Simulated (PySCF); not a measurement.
Gas-phase reaction: 4 H3SiGeH3 = 4 GeH2 + 2 Si2H5 + 3 H2

Energies from PySCF (xtb for GFN2), thermal terms from the rigid-rotor harmonic-oscillator model, ideal gas at 1 bar. † marks an energy on the PBE0/def2-TZVP geometry and frequencies; other levels use their own. Open shells (unrestricted): Si2H5 (multiplicity 2); the rest are closed-shell singlets. GFN2 has no spin-polarisation term. B3LYP is the form with VWN-RPA correlation. Ge: all electrons, no relativistic terms. GeH2, Si2H5: computed as isolated molecules; such fragments, hydroxides, amides, oligomers or adducts are transient or little studied in the gas. The harmonic model lacks anharmonicity and excited electronic states, which grow with temperature; levels with a mode under 35 cm⁻¹ are left out. Internal rotation in H3SiGeH3, Si2H5 is treated as a harmonic vibration of one conformer, which makes the entropy rough.

ΔH° and ΔS° at 298 K: B3LYP/def2-TZVP† 938 kJ, 686 J/K; GFN2-xTB 765 kJ, 652 J/K; HF/def2-TZVP† 901 kJ, 686 J/K; M06-2X/def2-TZVP† 969 kJ, 686 J/K; PBE/def2-TZVP† 993 kJ, 686 J/K.

### Question
With the heat capacities included, give log10 K (1 bar) at 600, 1200, 1400, 1600, 1800 K from B3LYP/def2-TZVP†, GFN2-xTB, HF/def2-TZVP†, M06-2X/def2-TZVP†, PBE/def2-TZVP†.

### Answer
```csv
T (K),B3LYP/def2-TZVP†,GFN2-xTB,HF/def2-TZVP†,M06-2X/def2-TZVP†,PBE/def2-TZVP†
600,-45.5,-32.3,-42.3,-48.3,-50.4
1200,-4.8,0.9,-3.2,-6.2,-7.3
1400,0.8,5.5,2.2,-0.4,-1.2
1600,5.0,8.9,6.2,4.0,3.2
1800,8.2,11.5,9.3,7.3,6.6
```
